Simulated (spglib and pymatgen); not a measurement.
**Ce7Ir3 in P6₃mc**

```cif
data_Ce14Ir6
_chemical_formula_sum 'Ce14 Ir6'
_space_group_name_H-M_alt 'P63mc'
_space_group_IT_number 186
_space_group_name_Hall 'P 6c -2c'
_cell_length_a 9.88041
_cell_length_b 9.88041
_cell_length_c 6.13729
_cell_angle_alpha 90.000
_cell_angle_beta 90.000
_cell_angle_gamma 120.000
loop_
_atom_site_label
_atom_site_type_symbol
_atom_site_symmetry_multiplicity
_atom_site_Wyckoff_symbol
_atom_site_fract_x
_atom_site_fract_y
_atom_site_fract_z
_atom_site_occupancy
Ce1 Ce 2 b 0.33333 0.66667 0.04658 1
Ce2 Ce 6 c 0.12838 0.25677 0.25248 1
Ce3 Ce 6 c 0.53751 0.07502 0.04397 1
Ir1 Ir 6 c 0.37369 0.18684 0.30165 1
```

### Question
Decompose the zone-centre vibrations into irreducible representations and say which are IR or Raman active.

### Answer
Point group 6mm, 20 atoms in the primitive cell, 60 modes. Γ = 7A1 + 3A2 + 7B1 + 3B2 + 10E1 + 10E2. Acoustic: A1 + E1. IR active: 6A1 + 9E1. Raman active: 6A1 + 9E1 + 10E2. Silent: 3A2 + 7B1 + 3B2. (Labels as in phonopy's character tables, standard setting.)

Structure: Materials Project mp-1106112, relaxed with DFT. By spglib and pymatgen, symprec 0.01 Å.
